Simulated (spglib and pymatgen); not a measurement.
## PNO in I2₁2₁2₁

Space group I2₁2₁2₁ (No. 24); a = 4.4476 Å, b = 4.7771 Å, c = 7.0044 Å, α = β = γ = 90.00°

```json
[
 {"atom": "P", "site": "4c", "symmetry": "..2", "x": "0.0000", "y": "0.2500", "z": "0.6392"},
 {"atom": "N", "site": "4a", "symmetry": "2..", "x": "0.3580", "y": "0.0000", "z": "0.2500"},
 {"atom": "O", "site": "4b", "symmetry": ".2.", "x": "0.2500", "y": "0.6271", "z": "0.0000"}
]
```

Task: Do the factor-group analysis of the Γ-point phonons.

Result: Point group 222, 6 atoms in the primitive cell, 18 modes. Γ = 3A + 5B1 + 5B2 + 5B3. Acoustic: B1 + B2 + B3. IR active: 4B1 + 4B2 + 4B3. Raman active: 3A + 4B1 + 4B2 + 4B3. Silent: none. (Labels as in phonopy's character tables, standard setting.)

The structure is the DFT-relaxed one (GGA, GGA+U or r2SCAN) of Materials Project entry mp-753671. Worked out with spglib and pymatgen to 0.01 Å.
